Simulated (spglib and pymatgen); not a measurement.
LiVPO$_{4}$F: a form to analyse

```cif
data_F2Li2O8P2V2
_chemical_formula_sum 'Li2 V2 P2 O8 F2'
_space_group_name_H-M_alt 'P-1'
_space_group_IT_number 2
_space_group_name_Hall '-P 1'
_cell_length_a 5.23773
_cell_length_b 5.39140
_cell_length_c 7.42715
_cell_angle_alpha 106.892
_cell_angle_beta 108.743
_cell_angle_gamma 97.806
loop_
_atom_site_label
_atom_site_type_symbol
_atom_site_symmetry_multiplicity
_atom_site_Wyckoff_symbol
_atom_site_fract_x
_atom_site_fract_y
_atom_site_fract_z
_atom_site_occupancy
Li1 Li 2 i 0.26994 0.61577 0.18759 1
V1 V 1 a 0.00000 0.00000 0.00000 1
V2 V 1 b 0.00000 0.00000 0.50000 1
P1 P 2 i 0.67754 0.35922 0.23716 1
O1 O 2 i 0.30680 0.34145 0.65643 1
O2 O 2 i 0.36781 0.24885 0.08656 1
O3 O 2 i 0.74906 0.21404 0.38897 1
O4 O 2 i 0.86969 0.33424 0.11145 1
F1 F 2 i 0.13026 0.92648 0.26258 1
```

### Question
List the strongest reflections for neutron radiation (λ = 1.5401 Å).

### Answer
Simulated powder pattern, neutron, λ = 1.5401 Å (kinematic, ideal powder, no thermal factors, coherent scattering alone; the 30 strongest lines at most, above 1 %, up to 2θ = 90°):

| 2θ (°) | I/Imax (%) | hkl |
|---|---|---|
| 18.07 | 33 | (0 -1 1) |
| 18.26 | 77 | (-1 0 1) |
| 25.66 | 66 | (-1 1 1) |
| 25.95 | 35 | (011) |
| 26.41 | 51 | (1 -1 1) |
| 26.61 | 25 | (0 -1 2) |
| 26.82 | 43 | (101) |
| 33.53 | 25 | (0 -2 1) |
| 34.53 | 35 | (-2 0 1) |
| 35.95 | 40 | (020) |
| 36.60 | 70 | (0 -2 2) |
| 37.00 | 27 | (-2 0 2) |
| 37.20 | 27 | (2 -1 0) |
| 37.44 | 66 | (111)+(200) |
| 37.72 | 30 | (012) |
| 40.68 | 31 | (1 2 -2) |
| 40.73 | 65 | (-1 2 1) |
| 42.48 | 27 | (2 -1 1) |
| 44.06 | 100 | (-2 0 3) |
| 45.87 | 27 | (210) |
| 54.81 | 29 | (0 -2 4) |
| 68.85 | 33 | (2 2 -5)+(3 2 -3) |
| 70.46 | 33 | (0 -4 2) |
| 70.49 | 55 | (1 -4 1)+(3 -1 2) |
| 71.85 | 32 | (131) |
| 74.75 | 55 | (-4 0 1)+(1 -4 3) |
| 76.02 | 60 | (2 -2 4) |
| 78.79 | 25 | (-3 2 4) |
| 79.86 | 44 | (222)+(400) |
| 84.52 | 24 | (4 -2 1) |

The structure is the DFT-relaxed one (GGA, GGA+U or r2SCAN) of Materials Project entry mp-25423. By spglib and pymatgen, symprec 0.01 Å.
